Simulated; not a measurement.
# The perfect armchair germanene nanoribbon (N = 4, F edges), part 2 of 4

Wanted: the relaxed geometry and the bands of the armchair germanene nanoribbon (N = 4, F edges).

DFT PBE, plane waves, PAW; relaxation of a wire's period (the session's first sound run).

So far. Step 2 (Relaxing the period): The cell's length comes to 7.109 Å with spin left out.

## Step 3: The wire at its relaxed period

This step: DFT PBE, plane waves, PAW; channels and complex bands of a perfect wire.

At the relaxed period the Bloch states of the perfect wire are found at each energy: those that move forward count the open channels, and those that decay describe how a disturbance dies away inside the wire itself. An energy step of 0.035 eV is under the 0.039 eV that the program asks for its thermal average at 300 K.

File input.yaml:

```yaml
crystal:
  lattice:
    - [16.197, 0.0, 0.0]
    - [0.0, 7.67, 0.0]
    - [0.0, 0.0, 7.1087934421]
  atoms:
    - { symbol: Ge, position: [0.320634885, 0.580276649, 0.014152898] }
    - { symbol: Ge, position: [0.562154011, 0.541929256, 0.000556247] }
    - { symbol: Ge, position: [0.320634885, 0.419723351, 0.319180435] }
    - { symbol: Ge, position: [0.562154011, 0.458070744, 0.332777086] }
    - { symbol: F, position: [0.77175747, 0.560204335, 0.383161811] }
    - { symbol: F, position: [0.228254247, 0.439795665, 0.450171522] }
    - { symbol: Ge, position: [0.437857706, 0.541929256, 0.500556247] }
    - { symbol: Ge, position: [0.679376832, 0.580276649, 0.514152898] }
    - { symbol: Ge, position: [0.437857706, 0.458070744, 0.832777086] }
    - { symbol: Ge, position: [0.679376832, 0.419723351, 0.819180435] }
    - { symbol: F, position: [0.228254247, 0.560204335, 0.883161811] }
    - { symbol: F, position: [0.77175747, 0.439795665, 0.950171522] }
kpoints:
  mp_grid: { grid: [1, 1, 12] }
  band_path: { path: ["Γ", Z], npoints: 50 }
scf:
  occupations: { method: fermi_dirac, width: 0.05 }
hamiltonian:
  xc: pbe
output:
  transmission:
    e_range: [-2, 2]
    de: 0.035
    kmesh: [1, 1]
    reduced_basis: true
    leads: [[0, 0]]
  dos: { e_range: [-5, 4] }
  write_potential: true
  write_density: true
  volumetric_format: npy
  elf: true
```

Run with:

```
> dft run input.yaml --threads 8 --pin off --max-ram 16384MiB --backend cpu --events-out ev --progress --plain --runs-dir out
```

Numbers of over 12 decimals in the logs are rounded to 6 here.

The log of the run:

```text
[...]
Crystal: 12 atoms, lattice volume = 883.132 Å³
Basis set: ecut = 420 eV, 17249 PW (Γ)
Bands: 84, of which v1, the nominal top of the filled ones, is band 70 counted from 1 (69 counted from 0)
Symmetry: 4 space group operations
[...]
k-points: 7 of 12
[...]
SCF iter   1: F=—  HF=-37589.098688 eV  |F-HF|=—  |Δ(HF+E_count)|=         —  Δρ=2.24e-3  dr2=9.87e-2  ethr=1.77e-3  ⟨swp⟩=6.4  Hψ=2210  notcnv=0  defer=8
[...]
SCF iter   8: F=-37589.093242 eV  HF=-37589.093242 eV  |F-HF|=3.12e-8  |Δ(HF+E_count)|=   6.67e-7  Δρ=1.67e-6  dr2=1.53e-8  ethr=7.14e-11  ⟨swp⟩=10.7  Hψ=1808  notcnv=0
SCF 1 converged in 8 iterations: F = -37589.093242 eV  dr2 = 1.53e-8
[...]
NSCF: frozen V_eff on 51 k-points
transmission: 9 of 54 steps passed
transmission: 18 of 54 steps passed
[...]
transmission: 54 of 54 steps passed
WARN: The output density's exchange-correlation potential varies sharply where the density is thin. Do not read a vacuum level from v_tot or v_xc, or from such a field of the output density. On a cell that repeats whose density bears no net charge and no dipole along the vacuum's axis use v_es (v_loc + v_h of the components); under efield.dipole_correction with no amplitude use v_es + v_field, which holds any externa [...]
Second SCF, for the conductance: iteration 1, dr2 1.837e-8 eV
Second SCF, for the conductance: iteration 2, dr2 6.115e-9 eV
Second SCF, for the conductance: iteration 3, dr2 1.687e-9 eV
transmission: 9 of 54 steps passed
transmission: 18 of 54 steps passed
[...]
transmission: 54 of 54 steps passed
SCF converged after 8 iterations
Free energy (F): -37589.093242 eV
[...]
Internal energy: -37589.093164 eV  (E = F + TS)
E sigma→0 (E₀):  -37589.093203 eV
Entropy (-TS):   -0.000078 eV (-0.006 meV/atom)
Fermi energy:    -2.188982 eV
[...]
--- Band table (eV; the first three rows and the last of 7) ---
  k-point 0: bands = [... 66 lower, -3.1847, -2.9997, -2.8207, -2.6631, -1.7693, -1.6959, -0.7515, -0.6742, ... 10 higher]
  k-point 1: bands = [... 66 lower, -3.1764, -3.1344, -2.9078, -2.6374, -1.6859, -1.6689, -0.6906, -0.6807, ... 10 higher]
  k-point 2: bands = [... 66 lower, -3.3886, -3.1595, -3.1007, -2.6807, -1.6204, -1.4366, -0.7409, -0.5361, ... 10 higher]
  k-point 6: bands = [... 66 lower, -3.5466, -3.5466, -3.3168, -3.3168, -1.1244, -1.1244, -0.4884, -0.4884, ... 10 higher]
--- Transmission ---
  basis      : 1079 plane waves across, 9 finite elements along
  points     : 1, standing for a mesh of 1 x 1
  filling    : by a second SCF (3 iterations) under fermi_dirac of width 0.025852 eV on a mesh of 1 x 1 x 21, whose Fermi level is -2.190665 eV
  energies   : 115 from -2.000000 to 1.990000 eV about the Fermi level, 0.035000 eV apart; the leads are filled to 0.000000 eV, and channels, transmission and decay are at -0.005000 eV
  crystal 0  : Ge8F4, at the sites [0, 0], period 7.1088 Å: whole cells are its period
    offset         : up to 0.0000 Å between an atom of the period and one for which it stands
    filled         : 0.5 meV over the level at which it is neutral
    channels       : 0.000000e0 a spin
    conductance    : 8.8041e6 S/m² at 300 K; may be off by some 0.6 % by where its bands' edges are placed, 0.4 % from the distance to neutral
    slowest decay  : 0.1136 /Å at (0.0000, 0.0000)
```

The job ended after 2.5 min (8 threads of AMD EPYC 9R45, shared host; peak memory 4 GiB).

Numbers from this step:

```
channels at the energy nearest the Fermi level, one spin        : 0
conductance of the lead as this run defines it                  : 1.41e-7 G₀
slowest decay in the lead at the energy nearest the Fermi level : 0.1136 Å⁻¹
band gap                                                        : 0.8675 eV
```

The open channels of the lead, one spin by energy, zero at the Fermi level:

| energy (eV) | open channels of the lead, one spin |
| --- | --- |
| -2.00 | 2 |
| -1.90 | 2 |
| -1.79 | 2 |
| -1.69 | 2 |
| -1.58 | 2 |
| -1.48 | 2 |
| -1.37 | 4 |
| -1.23 | 2 |
| -1.12 | 4 |
| -1.02 | 4 |
| -0.92 | 3 |
| -0.81 | 3 |
| -0.70 | 2 |
| -0.60 | 1 |
| -0.49 | 1 |
| -0.39 | 0 |
| -0.28 | 0 |
| -0.18 | 0 |
| -0.07 | 0 |
| -0.01 | 0 |
| 0.07 | 0 |
| 0.17 | 0 |
| 0.28 | 0 |
| 0.38 | 0 |
| 0.48 | 1 |
| 0.59 | 2 |
| 0.69 | 2 |
| 0.80 | 2 |
| 0.91 | 2 |
| 1.01 | 2 |
| 1.11 | 2 |
| 1.22 | 0 |
| 1.36 | 2 |
| 1.47 | 3 |
| 1.57 | 2 |
| 1.68 | 2 |
| 1.78 | 2 |
| 1.89 | 0 |
| 1.99 | 0 |

The slowest values at each energy, most degenerate partners merged, listed up to 1.5 1/Å. The Im kz of the slowest decaying states by energy, zero at the Fermi level:

| energy (eV) | decay 1 (Å⁻¹) | decay 2 (Å⁻¹) | decay 3 (Å⁻¹) | decay 4 (Å⁻¹) |
| --- | --- | --- | --- | --- |
| -2.000 | 0.168 | 0.532 | 0.647 | 0.710 |
| -1.790 | 0.101 | 0.472 | 0.646 | 0.709 |
| -1.615 | 0.0464 | 0.421 | 0.643 | 0.707 |
| -1.405 | 0.0124 | 0.354 | 0.638 | 0.703 |
| -1.195 | 0.0374 | 0.269 | 0.630 | 0.697 |
| -0.985 | 0.619 | 0.690 | 0.982 | 1.02 |
| -0.810 | 0.162 | 0.609 | 0.683 | 0.955 |
| -0.600 | 0.0404 | 0.0613 | 0.211 | 0.595 |
| -0.390 | 0.0686 | 0.0997 | 0.235 | 0.579 |
| -0.215 | 0.115 | 0.119 | 0.246 | 0.564 |
| -0.005 | 0.114 | 0.141 | 0.252 | 0.544 |
| 0.205 | 0.0927 | 0.139 | 0.253 | 0.522 |
| 0.415 | 0.0177 | 0.105 | 0.248 | 0.498 |
| 0.590 | 0.122 | 0.239 | 0.476 | 0.580 |
| 0.800 | 0.139 | 0.221 | 0.447 | 0.552 |
| 1.010 | 0.133 | 0.194 | 0.416 | 0.519 |
| 1.185 | 0.114 | 0.182 | 0.387 | 0.486 |
| 1.395 | 0.0537 | 0.183 | 0.345 | 0.437 |
| 1.605 | 0.161 | 0.187 | 0.273 | 0.368 |
| 1.815 | 0.0609 | 0.114 | 0.253 | 0.278 |

Electronic bands along the path, in eV, zero at the Fermi level:

| point | band 67 | band 68 | band 69 | band 70 | band 71 | band 72 | band 73 | band 74 |
| --- | --- | --- | --- | --- | --- | --- | --- | --- |
| Γ | -1.00 | -0.81 | -0.63 | -0.47 | 0.42 | 0.49 | 1.44 | 1.51 |
| halfway | -1.44 | -1.13 | -0.96 | -0.63 | 0.69 | 1.03 | 1.37 | 1.76 |
| Z | -1.36 | -1.36 | -1.13 | -1.13 | 1.06 | 1.06 | 1.70 | 1.70 |

Valence density in the ca plane at fractional y = 0.440, with atoms of Ge and F within 0.2 Å of it. It is the smooth field of the valence electrons, not physical close to the nuclei.

Ten steps, logarithmic in the rise over the least value, from '0' (0 e/Å³) to '9' (25 e/Å³), each cell a mean:
```
00000000000000000000
00000000000000000000
00000000000000000000
00000000000000000000
41000000000000000255
62000011110000001478
21000000000011134433
00000000011112379841
10000111111111235421
21111365311000001112
22112599521000000112
11111233211000011111
10000011122111136532
10000001122211259952
10000112221111123321
11112576311000000111
11113698411000000001
00011223554100000110
00000014786200001111
00000001332100000000
00000000000000000000
00000000000000000000
00000000000000000000
00000000000000000000
```
Columns run along c (7.1 Å), rows up along a (16.2 Å). Atoms in or near the plane, at fractional coordinates: Ge at (0.32, 0.32), Ge at (0.33, 0.56), F at (0.45, 0.23), Ge at (0.83, 0.44), Ge at (0.82, 0.68), F at (0.95, 0.77).

ELF in the ca plane at fractional y = 0.440, with atoms of Ge and F within 0.2 Å of it. It is the smooth field of the valence electrons, not physical close to the nuclei.

Ten even steps from '0' (0.00) to '9' (0.81), each cell a mean:
```
00000000000000000000
00000000000000000000
00000000000000000000
31000011110000001344
86200145541000015899
98400267741012214887
64100022222367632356
21000113333478510033
64224567875445543467
44576433565211235675
34686200355200013543
54565545676422346776
63212356654467643356
52000135433468620035
52123457775456654567
44565322565311245776
34786201232100000122
12465335788620013442
20010159879840026775
10000147887510013443
00000011221000000000
00000000000000000000
00000000000000000000
00000000000000000000
```
Columns run along c (7.1 Å), rows up along a (16.2 Å). Atoms in or near the plane, at fractional coordinates: Ge at (0.32, 0.32), Ge at (0.33, 0.56), F at (0.45, 0.23), Ge at (0.83, 0.44), Ge at (0.82, 0.68), F at (0.95, 0.77).

Electrostatic potential energy in the ca plane at fractional y = 0.440, with atoms of Ge and F within 0.2 Å of it. With pseudopotentials it is smooth inside the atoms' cores, unlike the true potential.

Ten even steps from '_' (-39 eV) to '@' (4 eV), each cell a mean:
```
@@@@@@@@@@@@@@@@@@@@@@@@@@@@@@@@@@@@@@@@
@@@@@@@@@@@@@@@@@@@@@@@@@@@@@@@@@@@@@@@@
@@@@@@@@@@@@@@@@@@@@@@@@@@@@@@@@@@@@@@@@
@@@@@@@@@@@@@@@@@@@@@@@@@@@@@@@@@@@@@@@@
**@@@@@@@@@@@@@@@@@@@@@@@@@@@@@@@@%%++==
..%%@@@@@@@@@@@@@@@@@@@@@@@@@@%%%%==____
%%@@@@@@@@@@@@@@%%%%%%%%%%%%**==::--==++
%%@@@@@@@@@@@@%%%%######%%##--______::**
%%%%@@@@%%%%%%%%%%%%%%%%%%%%**--::--++##
**##%%%%**--::::==##%%%%@@%%%%%%%%####**
--++####++..____..++%%@@@@@@@@@@%%%%**==
####%%%%##++--==++##%%%%@@@@%%%%########
%%%%@@@@@@%%%%%%##****##%%%%**--..::==##
%%@@@@@@@@@@%%%%**==--++####++..____..++
%%%%%%%%%%##############%%%%##++====++##
####%%##++..__..--##%%@@@@@@@@%%%%%%%%##
####%%##==______::**%%@@@@@@@@@@@@@@%%##
%%%%%%%%##**++==----**@@@@@@@@@@@@@@@@%%
@@@@@@@@@@@@@@++____..%%@@@@@@@@@@@@@@@@
@@@@@@@@@@@@@@@@##**%%@@@@@@@@@@@@@@@@@@
@@@@@@@@@@@@@@@@@@@@@@@@@@@@@@@@@@@@@@@@
@@@@@@@@@@@@@@@@@@@@@@@@@@@@@@@@@@@@@@@@
@@@@@@@@@@@@@@@@@@@@@@@@@@@@@@@@@@@@@@@@
@@@@@@@@@@@@@@@@@@@@@@@@@@@@@@@@@@@@@@@@
```
Columns run along c (7.1 Å; values clipped at the 3rd and 97th percentile), rows up along a (16.2 Å). Atoms in or near the plane, at fractional coordinates: Ge at (0.32, 0.32), Ge at (0.33, 0.56), F at (0.45, 0.23), Ge at (0.83, 0.44), Ge at (0.82, 0.68), F at (0.95, 0.77).

By hand: a barrier of this wire, of length L, would pass T ∝ exp(−2κL) at this energy; with κ = 0.114 Å⁻¹ one decade takes ln 10 / (2κ) = 10.1 Å.

At the computed energy nearest the Fermi level there are 0 channels a spin, and the thermal average gives 1.4e-7 G₀; the gap is 0.87 eV.

## Step 4: Another level of theory, level LDA, cutoff 420 eV

This step: DFT LDA, plane waves, PAW; bands of a perfect wire at the PBE geometry.

The atoms stay at the PBE geometry and the functional changes. At fixed atoms LDA and the gradient-corrected functionals usually give like bands; this run checks that. Against the first PBE run of this kind, the mesh along the wire has 9 points against 12.

input.yaml, as its differences from that of step 3:

```diff
@@ -19,3 +19,3 @@
 kpoints:
-  mp_grid: { grid: [1, 1, 12] }
+  mp_grid: { grid: [1, 1, 9] }
   band_path: { path: ["Γ", Z], npoints: 50 }
@@ -24,14 +24,2 @@
 hamiltonian:
-  xc: pbe
-output:
-  transmission:
-    e_range: [-2, 2]
-    de: 0.035
-    kmesh: [1, 1]
-    reduced_basis: true
-    leads: [[0, 0]]
-  dos: { e_range: [-5, 4] }
-  write_potential: true
-  write_density: true
-  volumetric_format: npy
-  elf: true
+  xc: lda
```

The log of the run:

```text
[...]
Crystal: 12 atoms, lattice volume = 883.132 Å³
Basis set: ecut = 420 eV, 17249 PW (Γ)
Bands: 84, of which v1, the nominal top of the filled ones, is band 70 counted from 1 (69 counted from 0)
Symmetry: 4 space group operations
[...]
k-points: 5 of 9
[...]
SCF iter   1: F=—  HF=-36894.329090 eV  |F-HF|=—  |Δ(HF+E_count)|=         —  Δρ=5.59e-3  dr2=3.03e-1  ethr=1.77e-3  ⟨swp⟩=6.4  Hψ=1578  notcnv=0  defer=8
[...]
SCF iter   8: F=-36894.281698 eV  HF=-36894.281698 eV  |F-HF|=2.68e-8  |Δ(HF+E_count)|=   2.03e-7  Δρ=1.95e-6  dr2=2.56e-8  ethr=7.14e-11  ⟨swp⟩=12.0  Hψ=1372  notcnv=0
SCF 1 converged in 8 iterations: F = -36894.281698 eV  dr2 = 2.56e-8
[...]
SCF converged after 8 iterations
Free energy (F): -36894.281698 eV
[...]
Internal energy: -36894.281615 eV  (E = F + TS)
E sigma→0 (E₀):  -36894.281657 eV
Entropy (-TS):   -0.000083 eV (-0.007 meV/atom)
Fermi energy:    -2.459748 eV
[...]
--- Band table (eV; the first three rows and the last of 5) ---
  k-point 0: bands = [... 66 lower, -3.4415, -3.2534, -3.0876, -2.9387, -2.0382, -1.9675, -1.1242, -0.9411, ... 10 higher]
  k-point 1: bands = [... 66 lower, -3.4761, -3.4275, -3.2318, -2.9055, -1.9489, -1.8706, -0.9921, -0.9721, ... 10 higher]
  k-point 2: bands = [... 66 lower, -3.8167, -3.5163, -3.4029, -3.0281, -1.8202, -1.5257, -1.0652, -0.7729, ... 10 higher]
  k-point 4: bands = [... 66 lower, -3.8987, -3.8074, -3.5654, -3.4975, -1.4680, -1.3538, -0.8410, -0.7255, ... 10 higher]
```

Wall time 5 s (8 threads); peak memory 3.9 GiB; 38 s of CPU time.

This step gave:

* band gap: 0.8658 eV

Electronic bands along the path, in eV, zero at the Fermi level:

| point | band 67 | band 68 | band 69 | band 70 | band 71 | band 72 | band 73 | band 74 |
| --- | --- | --- | --- | --- | --- | --- | --- | --- |
| Γ | -0.98 | -0.79 | -0.63 | -0.48 | 0.42 | 0.49 | 1.34 | 1.52 |
| halfway | -1.43 | -1.13 | -0.94 | -0.62 | 0.69 | 1.03 | 1.37 | 1.72 |
| Z | -1.34 | -1.34 | -1.12 | -1.12 | 1.05 | 1.05 | 1.69 | 1.69 |

The gap is 0.866 eV, against 0.867 eV under PBE at the relaxed period.

## Step 5: Levels at the same atoms, level PBEsol, cutoff 420 eV

This step: DFT PBEsol, plane waves, PAW; bands of a perfect wire at the PBE geometry.

The atoms stay at the PBE geometry and the functional changes. At fixed atoms LDA and the gradient-corrected functionals usually give like bands; this run checks that. Against the first PBE run of this kind, the mesh along the wire has 9 points against 12.

input.yaml, as its differences from that of step 4:

```diff
@@ -24,2 +24,2 @@
 hamiltonian:
-  xc: lda
+  xc: pbesol
```

The log of the run:

```text
[...]
Crystal: 12 atoms, lattice volume = 883.132 Å³
Basis set: ecut = 420 eV, 17249 PW (Γ)
Bands: 84, of which v1, the nominal top of the filled ones, is band 70 counted from 1 (69 counted from 0)
Symmetry: 4 space group operations
[...]
k-points: 5 of 9
[...]
--- Band table (eV; the first three rows and the last of 5) ---
  k-point 0: bands = [... 66 lower, -3.2423, -3.0533, -2.8790, -2.7203, -1.8275, -1.7499, -0.8407, -0.7139, ... 10 higher]
  k-point 1: bands = [... 66 lower, -3.2712, -3.2281, -3.0246, -2.6939, -1.7280, -1.6583, -0.7453, -0.7176, ... 10 higher]
  k-point 2: bands = [... 66 lower, -3.6139, -3.3110, -3.2037, -2.8190, -1.5977, -1.3100, -0.8391, -0.5213, ... 10 higher]
  k-point 4: bands = [... 66 lower, -3.7023, -3.6050, -3.3628, -3.2882, -1.2426, -1.1259, -0.6224, -0.5031, ... 10 higher]
[key lines of the parts left out:]
SCF converged after 8 iterations
Free energy (F): -37224.473368 eV
Fermi energy:    -2.246450 eV
```

The job ended after 5 s (8 threads; peak memory 3.9 GiB).

The gap is 0.864 eV, against 0.867 eV under PBE at the relaxed period.

## Step 6: Levels at the same atoms, level r2SCAN, cutoff 500 eV

This step: DFT r2SCAN, plane waves, PAW; bands of a perfect wire at the PBE geometry.

The atoms stay at the PBE geometry and the functional changes. r2SCAN also reads the kinetic-energy density; it often gives larger moments and wider gaps than PBE, at a higher cost. Against the first PBE run of this kind, the cutoff is 500 eV against 420 and the mesh along the wire has 9 points against 12.

input.yaml, as its differences from that of step 5:

```diff
@@ -24,2 +24,2 @@
 hamiltonian:
-  xc: pbesol
+  xc: r2scan
```

The log of the run:

```text
[...]
Crystal: 12 atoms, lattice volume = 883.132 Å³
Basis set: ecut = 500 eV, 22373 PW (Γ), exchange–correlation on 480×240×216 points (64 copies of the dense FFT grid, shifted against one another)
Bands: 84, of which v1, the nominal top of the filled ones, is band 70 counted from 1 (69 counted from 0)
Symmetry: 4 space group operations
[...]
k-points: 5 of 9
[...]
--- Band table (eV; the first three rows and the last of 5) ---
  k-point 0: bands = [... 66 lower, -3.4607, -3.2880, -3.0523, -2.8722, -1.9303, -1.8405, -0.6943, -0.6272, ... 10 higher]
  k-point 1: bands = [... 66 lower, -3.4960, -3.4471, -3.2075, -2.8655, -1.8083, -1.7496, -0.7300, -0.5182, ... 10 higher]
  k-point 2: bands = [... 66 lower, -3.8477, -3.5115, -3.4273, -3.0029, -1.6664, -1.3754, -0.8326, -0.3685, ... 10 higher]
  k-point 4: bands = [... 66 lower, -3.9597, -3.8495, -3.5860, -3.4917, -1.2748, -1.1290, -0.6311, -0.4468, ... 10 higher]
[key lines of the parts left out:]
SCF converged after 9 iterations
Free energy (F): -37656.952605 eV
Fermi energy:    -2.378677 eV
```

The job ended after 10 s (8 threads; peak memory 5.9 GiB).

Electronic bands along the path, in eV, zero at the Fermi level:

| point | band 67 | band 68 | band 69 | band 70 | band 71 | band 72 | band 73 | band 74 |
| --- | --- | --- | --- | --- | --- | --- | --- | --- |
| Γ | -1.08 | -0.91 | -0.67 | -0.49 | 0.45 | 0.54 | 1.68 | 1.75 |
| halfway | -1.54 | -1.21 | -1.05 | -0.68 | 0.76 | 1.10 | 1.51 | 2.03 |
| Z | -1.48 | -1.48 | -1.21 | -1.21 | 1.18 | 1.18 | 1.86 | 1.86 |

The gap is 0.929 eV, against 0.867 eV under PBE at the relaxed period.

## Step 7: Comparing the runs

Times are for 8 threads of AMD EPYC 9R45, shared host. The series side by side:

| no. | level | band gap (eV) | time | memory (GiB) |
| --- | --- | --- | --- | --- |
| 1 | LDA | 0.8658 | 5 s | 3.9 |
| 2 | PBEsol | 0.8643 | 5 s | 3.9 |
| 3 | r2SCAN | 0.9288 | 10 s | 5.9 |

(Part 2 of 4 ends here.)

[Logs are printed without paths, hosts, clocks, repeated set-up lines and the standing remarks that a program may print on its own settings, such as how far it seeks lower states.]

[Hosts, paths, dates, database ids (printed as entryN), source tags and the programs' standing remarks are cut or masked in the printed files.]
